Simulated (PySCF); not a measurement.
Gas-phase reaction: InH + 2 CH₄ = InH₃ + 2 CH₃

Method: PySCF energies plus ideal-gas RRHO corrections (1 bar). † marks an energy on the PBE0/def2-TZVP geometry and frequencies; other levels use their own. MP2 and CCSD(T) freeze the core. Open shells (unrestricted): CH₃ (multiplicity 2); the rest are closed-shell singlets. In: scalar-relativistic def2 core potential, no spin-orbit coupling. InH, InH₃: computed as isolated molecules; such fragments, hydroxides, amides, oligomers or adducts are transient or little studied in the gas. MP2 isn't extrapolated to the basis-set limit; its ΔH°(298 K) is 430.2 kJ in def2-SVP and 446.0 kJ in def2-TZVPP. CCSD(T) isn't extrapolated to the basis-set limit; its ΔH°(298 K) is 429.3 kJ in def2-SVP and 425.6 kJ in def2-TZVPP. The harmonic model lacks anharmonicity and excited electronic states, which grow with temperature; levels with a mode under 35 cm⁻¹ are left out.

```
level               ΔE electronic, kJ  ΔH°(298 K), kJ  ΔS°(298 K), J/K  ΔG°(1600 K), kJ
------------------  -----------------  --------------  ---------------  ---------------
BLYP/def2-TZVP†                   485             445               38              355
CCSD(T)/def2-SVP†                 469             429               38              339
HF/def2-TZVP†                     353             313               38              223
MP2/def2-TZVPP†                   486             446               38              356
PBE/def2-SVP                      491             452               40              359
LDA/def2-TZVP†                    515             475               38              385
ωB97X-V/def2-TZVP†                463             422               38              332
```
ΔH° is lowest at HF/def2-TZVP† and highest at LDA/def2-TZVP†. No reference value is set beside these.
